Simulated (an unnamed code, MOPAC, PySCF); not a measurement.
Positional isomers: quinoline fluoro+boryl. Isolated molecules, 0 K electronic values unless said otherwise. One relaxed conformer stands for each flexible species; it need not be the lowest. Strings in code marks are SMILES.

Quantity: electronic energy of isomers of C9H7BFN relative to `Bc1cc2ccccc2nc1F`, in kcal/mol. The restricted reference of `Bc1c(F)ccc2cccnc12`, `Bc1c(F)ccc2ncccc12`, `Bc1c(F)cnc2ccccc12`, `Bc1cc(F)c2ccccc2n1`, `Bc1cc(F)c2ncccc2c1`, `Bc1cc(F)cc2cccnc12`, `Bc1cc(F)cc2ncccc12`, `Bc1cc(F)nc2ccccc12`, `Bc1cc2ccccc2nc1F`, `Bc1cc2cccnc2cc1F`, `Bc1cc2ncccc2cc1F`, `Bc1ccc(F)c2cccnc12` and `Bc1ccc(F)c2ncccc12` is unstable towards unrestricted orbitals. Semi-empirical values (MOPAC) are differences of heats of formation.

Level 1: frozen-core MP2/cc-pVDZ // B3LYP-D3(BJ)/def2-SVP (unnamed code)
Level 2: PBE/6-31G* // B3LYP-D3(BJ)/def2-SVP (PySCF)
Level 3: HF/cc-pVDZ // B3LYP-D3(BJ)/def2-SVP (unnamed code)
Level 4: PM6 // B3LYP-D3(BJ)/def2-SVP (MOPAC)

```
species               level 1  level 2  level 3  level 4
--------------------  -------  -------  -------  -------
`Bc1cc(F)cc2ncccc12`     6.76     7.17     10.2    -0.11
`Bc1c(F)ccc2cccnc12`     7.10     7.15     9.08    -0.56
`Bc1cc(F)nc2ccccc12`     3.06     4.21     6.24     2.88
`Bc1cc(F)cc2cccnc12`     7.76     8.63     10.7     0.73
`Bc1cc(F)c2ccccc2n1`     8.89     9.83     12.0     1.49
`Bc1ccc(F)c2cccnc12`     6.75     6.84     8.73     0.16
`Bc1cc(F)c2ncccc2c1`     8.98     8.79     11.1     2.02
`Bc1c(F)ccc2ncccc12`     5.62     5.80     9.25    -1.28
`Bc1cc2cccnc2cc1F`       6.26     5.70     7.08    -2.16
`Bc1c(F)cnc2ccccc12`     8.85     9.09     13.3     1.64
`Bc1ccc(F)c2ncccc12`     7.68     7.46     11.4     1.92
`Bc1cc2ncccc2cc1F`       5.97     6.32     8.34    -1.63
```
